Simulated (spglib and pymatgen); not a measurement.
**DyAlB$_{14}$ structure problem**

The cell below is in an arbitrary setting: basis, origin, orientation and order of atoms are not standard.

```cif
data_Al2B28Dy2
_chemical_formula_sum 'Al2 B28 Dy2'
_space_group_name_H-M_alt 'P 1'
_space_group_IT_number 1
_cell_length_a 7.29319
_cell_length_b 7.29319
_cell_length_c 5.91245
_cell_angle_alpha 113.913
_cell_angle_beta 66.088
_cell_angle_gamma 88.225
loop_
_space_group_symop_operation_xyz
  'x, y, z'
loop_
_atom_site_label
_atom_site_type_symbol
_atom_site_fract_x
_atom_site_fract_y
_atom_site_fract_z
_atom_site_occupancy
Al1 Al 0.57258 0.88757 0.17259 1
Al2 Al 0.57258 0.88757 0.67259 1
B1 B 0.97100 0.11025 0.17247 1
B2 B 0.20058 0.91909 0.87653 1
B3 B 0.94458 0.85605 0.97301 1
B4 B 0.97100 0.11025 0.49697 1
B5 B 0.80271 0.86996 0.79872 1
B6 B 0.49597 0.64448 0.33935 1
B7 B 0.94458 0.85605 0.46865 1
B8 B 0.34990 0.48915 0.49697 1
B9 B 0.55497 0.11770 0.54646 1
B10 B 0.79526 0.28599 0.84821 1
B11 B 0.60410 0.51557 0.97301 1
B12 B 0.77370 0.52131 0.13890 1
B13 B 0.79526 0.28599 0.17271 1
B14 B 0.20058 0.91909 0.37217 1
B15 B 0.64919 0.13066 0.00583 1
B16 B 0.34990 0.48915 0.17247 1
B17 B 0.17416 0.66489 0.84821 1
B18 B 0.93884 0.68645 0.13890 1
B19 B 0.34245 0.90518 0.54646 1
B20 B 0.59019 0.65744 0.79872 1
B21 B 0.32949 0.81096 0.00583 1
B22 B 0.54106 0.25957 0.87653 1
B23 B 0.17416 0.66489 0.17271 1
B24 B 0.81567 0.96418 0.33935 1
B25 B 0.60410 0.51557 0.46865 1
B26 B 0.37146 0.25383 0.20628 1
B27 B 0.20632 0.08869 0.20628 1
B28 B 0.54106 0.25957 0.37217 1
Dy1 Dy 0.17104 0.28911 0.82413 1
Dy2 Dy 0.97412 0.48603 0.52105 1
```

### Question
Reduce this cell to its standard setting and name the space group.

### Answer
Orthorhombic, point group mmm, Pearson symbol oI64; the primitive cell holds 32 atoms. Sites, in one of the equivalent choices of origin:

Space group Imma (No. 74); a = 5.912 Å, b = 10.473 Å, c = 8.254 Å, α = 90.00°, β = 90.00°, γ = 90.00°

| atom | site | symmetry | x | y | z |
|---|---|---|---|---|---|
| Dy | 4e | mm2 | 0.0000 | 0.2500 | 0.3485 |
| Al | 4d | .2/m. | 0.2500 | 0.2500 | 0.7500 |
| B | 8h | m.. | 0.0000 | 0.1674 | 0.0337 |
| B | 8h | m.. | 0.0000 | 0.1437 | 0.6261 |
| B | 8h | m.. | 0.0000 | 0.5901 | 0.1668 |
| B | 16j | 1 | 0.1623 | 0.0605 | 0.1621 |
| B | 16j | 1 | 0.2478 | 0.5798 | 0.0482 |

The structure is the DFT-relaxed one (GGA, GGA+U or r2SCAN) of Materials Project entry mp-1201129. Worked out with spglib and pymatgen to 0.01 Å.
